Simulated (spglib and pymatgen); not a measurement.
SrLaI4: monoclinic, a = 10.3381 Å, b = 15.0290 Å, c = 7.5305 Å, α = 90.00°, β = 124.57°, γ = 90.00°.

Task: Give the spacings of the planes (-1 1 3) and (-1 -2 3) and the angle between them.

Result: d(-1 1 3) = 2.308 Å, d(-1 -2 3) = 2.230 Å, angle between normals 26.1°; both lie in the zone [301].

Task: Compute d for (0 -1 1) and (-2 1 1) and their interplanar angle.

Result: d(0 -1 1) = 5.732 Å, d(-2 1 1) = 4.843 Å, angle between normals 89.9°; both lie in the zone [-1 -1 -1].

Task: Compute d for (-1 2 0) and (1 -1 3) and their interplanar angle.

Result: d(-1 2 0) = 5.634 Å, d(1 -1 3) = 1.777 Å, angle between normals 123.3°; both lie in the zone [6 3 -1].

Coordinates from mp-30110 of the Materials Project (computed, not measured). By spglib and pymatgen, symprec 0.01 Å.
